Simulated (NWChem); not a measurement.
```tsv
	SMILES	formula	geometry optimised at
A	[Cl][Al]([N]=C=O)[F]	CAlClFNO	PBE0/def2-SVP
B	F[SiH](F)[AsH2]	SiAsH3F2	PBE-D3(BJ)/def2-SVP
C	[CH3][Ga]([OH])[Cl]	CH4ClGaO	PBE0/def2-SVP
D	C[CH](C)[MgH]	C3H8Mg	B3LYP/6-31G* (spherical d)
```

Question: Rank by dipole moment, lowest first, as NWChem gives it at TPSS/6-31G*. Flexible species stand in one conformer each, which need not be the lowest.

Answer: A (0.22 D), D (0.63 D), C (1.42 D), B (1.83 D)
